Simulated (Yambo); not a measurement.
LiYSe$_{2}$ (space group R-3m, No. 166) under isotropic strain of +2 % on all lattice vectors; a = b = c = 6.922 Å, α = β = γ = 34.39°. With the G0W0 scissor the direct gap on the mesh is 4.48 eV. Axes are Cartesian, with cell vectors (Å) (2.05, 1.18, 6.51), (-2.05, 1.18, 6.51), (0.00, -2.36, 6.51).

Task: Can the lowest exciton of this BSE run be trusted, and with what binding energy? (Yambo, PBEsol bands; 6×6×6 mesh, 6 valence and 7 conduction bands, static screening with 57 bands and a 4 Ry block, scissor 1.81 eV, Tamm-Dancoff.)

Result: The mesh holds a bound state, but the numbers are provisional. These are vertical excitations (zero momentum); the indirect quasiparticle gap, about 3.35 eV, is smaller than the direct one (4.48 eV on the GW mesh). The lowest state lies at 4.16 eV (strong for light along x, 2 states within 2 meV), the direct quasiparticle gap on this mesh at 4.48 eV. Its binding energy, counted from that gap, is 0.33 eV; it spreads over about 47 k points of the mesh. Convergence with the mesh was not shown. The scissor comes from a G0W0 run whose convergence isn't established. Spin-orbit splittings are left out.

The standard potential for Se keeps a d shell in the valence without the s and p states of that shell. In tests on such compounds this moved G0W0 gaps by up to about 0.9 eV, so absolute quasiparticle energies here are unreliable; differences between settings are what counts.

Geometry strained from the cell relaxed with PBEsol, atoms relaxed again.

The structure is a Materials Project entry; no match was found in the copy of COD used, and its stability was not checked.
